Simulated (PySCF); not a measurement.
Gas-phase reaction: i-Si4H10 + 2 SiHF3 = 6 SiH2F

Method: PySCF energies plus ideal-gas RRHO corrections (1 bar). † marks an energy on the PBE0/def2-TZVP geometry and frequencies; other levels use their own. CCSD(T) freezes the core. 6-31G* has spherical d functions here. Open shells (unrestricted): SiH2F (multiplicity 2); the rest are closed-shell singlets. B3LYP is the form with VWN-RPA correlation. SiH2F: computed as isolated molecules; such fragments, hydroxides, amides, oligomers or adducts are transient or little studied in the gas. CCSD(T) isn't extrapolated to the basis-set limit. The harmonic model lacks anharmonicity and excited electronic states, which grow with temperature; levels with a mode under 35 cm⁻¹ are left out. Internal rotation in i-Si4H10 is treated as a harmonic vibration of one conformer, which makes the entropy rough.

ΔH° and ΔS° at 298 K: B3LYP/def2-TZVP† 1060 kJ, 535 J/K; CCSD(T)/def2-SVP† 1123 kJ, 535 J/K; HF/6-31G* 933 kJ, 539 J/K.

**Question.** With the heat capacities included, give log10 K (1 bar) at 600, 800, 1200, 1400, 2000 K from B3LYP/def2-TZVP†, CCSD(T)/def2-SVP†, HF/6-31G*.

**Answer.** 
```json
[
 {"T (K)": "600", "B3LYP/def2-TZVP†": "-64.7", "CCSD(T)/def2-SVP†": "-70.1", "HF/6-31G*": "-53.3"},
 {"T (K)": "800", "B3LYP/def2-TZVP†": "-41.9", "CCSD(T)/def2-SVP†": "-46.0", "HF/6-31G*": "-33.3"},
 {"T (K)": "1200", "B3LYP/def2-TZVP†": "-19.4", "CCSD(T)/def2-SVP†": "-22.1", "HF/6-31G*": "-13.5"},
 {"T (K)": "1400", "B3LYP/def2-TZVP†": "-13.0", "CCSD(T)/def2-SVP†": "-15.4", "HF/6-31G*": "-8.0"},
 {"T (K)": "2000", "B3LYP/def2-TZVP†": "-1.8", "CCSD(T)/def2-SVP†": "-3.4", "HF/6-31G*": "1.8"}
]
```
